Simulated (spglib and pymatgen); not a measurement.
Space group C2/c (No. 15); a = 7.4947 Å, b = 8.1359 Å, c = 9.9019 Å, α = γ = 90.00°, β = 100.72°

```csv
atom,site,symmetry,x,y,z
Ca,4a,-1,0.0000,0.0000,0.0000
H,8f,1,0.2865,0.2073,0.3481
P,8f,1,0.1628,0.3860,0.1904
O,8f,1,0.2474,0.0227,0.3768
O,8f,1,0.3031,0.3293,0.3251
O,8f,1,0.0915,0.2404,0.1049
O,4e,2,0.0000,0.4762,0.2500
```

### Question
Expand the sites to the full conventional cell.

### Answer
48 atoms, in fractional coordinates:

```json
[
 {"atom": "Ca", "x": "0.0000", "y": "0.0000", "z": "0.0000"},
 {"atom": "Ca", "x": "0.0000", "y": "0.0000", "z": "0.5000"},
 {"atom": "Ca", "x": "0.5000", "y": "0.5000", "z": "0.0000"},
 {"atom": "Ca", "x": "0.5000", "y": "0.5000", "z": "0.5000"},
 {"atom": "H", "x": "0.2135", "y": "0.2927", "z": "0.6519"},
 {"atom": "H", "x": "0.2135", "y": "0.7073", "z": "0.1519"},
 {"atom": "H", "x": "0.2865", "y": "0.2073", "z": "0.3481"},
 {"atom": "H", "x": "0.2865", "y": "0.7927", "z": "0.8481"},
 {"atom": "H", "x": "0.7135", "y": "0.2073", "z": "0.1519"},
 {"atom": "H", "x": "0.7135", "y": "0.7927", "z": "0.6519"},
 {"atom": "H", "x": "0.7865", "y": "0.2927", "z": "0.8481"},
 {"atom": "H", "x": "0.7865", "y": "0.7073", "z": "0.3481"},
 {"atom": "P", "x": "0.1628", "y": "0.3860", "z": "0.1904"},
 {"atom": "P", "x": "0.1628", "y": "0.6140", "z": "0.6904"},
 {"atom": "P", "x": "0.3372", "y": "0.1140", "z": "0.8096"},
 {"atom": "P", "x": "0.3372", "y": "0.8860", "z": "0.3096"},
 {"atom": "P", "x": "0.6628", "y": "0.1140", "z": "0.6904"},
 {"atom": "P", "x": "0.6628", "y": "0.8860", "z": "0.1904"},
 {"atom": "P", "x": "0.8372", "y": "0.3860", "z": "0.3096"},
 {"atom": "P", "x": "0.8372", "y": "0.6140", "z": "0.8096"},
 {"atom": "O", "x": "0.2474", "y": "0.0227", "z": "0.3768"},
 {"atom": "O", "x": "0.2474", "y": "0.9773", "z": "0.8768"},
 {"atom": "O", "x": "0.2526", "y": "0.4773", "z": "0.6232"},
 {"atom": "O", "x": "0.2526", "y": "0.5227", "z": "0.1232"},
 {"atom": "O", "x": "0.7474", "y": "0.4773", "z": "0.8768"},
 {"atom": "O", "x": "0.7474", "y": "0.5227", "z": "0.3768"},
 {"atom": "O", "x": "0.7526", "y": "0.0227", "z": "0.1232"},
 {"atom": "O", "x": "0.7526", "y": "0.9773", "z": "0.6232"},
 {"atom": "O", "x": "0.1969", "y": "0.1707", "z": "0.6749"},
 {"atom": "O", "x": "0.1969", "y": "0.8293", "z": "0.1749"},
 {"atom": "O", "x": "0.3031", "y": "0.3293", "z": "0.3251"},
 {"atom": "O", "x": "0.3031", "y": "0.6707", "z": "0.8251"},
 {"atom": "O", "x": "0.6969", "y": "0.3293", "z": "0.1749"},
 {"atom": "O", "x": "0.6969", "y": "0.6707", "z": "0.6749"},
 {"atom": "O", "x": "0.8031", "y": "0.1707", "z": "0.8251"},
 {"atom": "O", "x": "0.8031", "y": "0.8293", "z": "0.3251"},
 {"atom": "O", "x": "0.0915", "y": "0.2404", "z": "0.1049"},
 {"atom": "O", "x": "0.0915", "y": "0.7596", "z": "0.6049"},
 {"atom": "O", "x": "0.4085", "y": "0.2596", "z": "0.8951"},
 {"atom": "O", "x": "0.4085", "y": "0.7404", "z": "0.3951"},
 {"atom": "O", "x": "0.5915", "y": "0.2596", "z": "0.6049"},
 {"atom": "O", "x": "0.5915", "y": "0.7404", "z": "0.1049"},
 {"atom": "O", "x": "0.9085", "y": "0.2404", "z": "0.3951"},
 {"atom": "O", "x": "0.9085", "y": "0.7596", "z": "0.8951"},
 {"atom": "O", "x": "0.0000", "y": "0.4762", "z": "0.2500"},
 {"atom": "O", "x": "0.0000", "y": "0.5238", "z": "0.7500"},
 {"atom": "O", "x": "0.5000", "y": "0.0238", "z": "0.7500"},
 {"atom": "O", "x": "0.5000", "y": "0.9762", "z": "0.2500"}
]
```

The structure is the DFT-relaxed one (GGA, GGA+U or r2SCAN) of Materials Project entry mp-643898. Analysis: spglib and pymatgen, 0.01 Å.
